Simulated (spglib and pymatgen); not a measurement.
Space group Fm-3m (No. 225); a = b = c = 12.196 Å, α = β = γ = 90.00°

```csv
atom,site,symmetry,x,y,z
Cs,8c,-43m,0.2500,0.2500,0.2500
Y,4b,m-3m,0.5000,0.5000,0.5000
Ag,4a,m-3m,0.0000,0.0000,0.0000
I,24e,4m.m,0.0000,0.0000,0.2510
```

With the formal charges Cs +1, Y +3, Ag +1, I -1, give the electrostatic site potentials and the Ewald energy per formula unit.

Ewald energy -62.77 eV per Cs2YAgI6 (-6056 kJ/mol). Potentials: Cs (8c) -6.36 V, Y (4b) -18.83 V, Ag (4a) -10.40 V, I (24e) 7.65 V (zero of potential: the cell average). This is the point-charge term alone, without repulsion, polarisation or covalency.

The structure is the DFT-relaxed one (GGA, GGA+U or r2SCAN) of Materials Project entry mp-1112931. Worked out with spglib and pymatgen to 0.01 Å.
